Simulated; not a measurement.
**ZrGe: one structure**

ZrGe: cubic, a = 3.3749 Å, b = 3.3749 Å, c = 3.3749 Å, α = 90.00°, β = 90.00°, γ = 90.00°.

Question: Give the spacings of the planes (120) and (3 -2 -1) and the angle between them.

Answer: d(120) = 1.509 Å, d(3 -2 -1) = 0.902 Å, angle between normals 96.9°; both lie in the zone [-2 1 -8].

Question: Compute d for (-1 2 1) and (131) and their interplanar angle.

Answer: d(-1 2 1) = 1.378 Å, d(131) = 1.018 Å, angle between normals 42.4°; both lie in the zone [-1 2 -5].

Question: Compute d for (-1 -1 3) and (123) and their interplanar angle.

Answer: d(-1 -1 3) = 1.018 Å, d(123) = 0.902 Å, angle between normals 61.1°; both lie in the zone [-9 6 -1].

Cell and atoms are relaxed ones (PBE, not spin-polarised, no dispersion term). This is a model phase: the elements were set into a structure type, and it need not exist. Worked out with spglib and pymatgen to 0.01 Å.
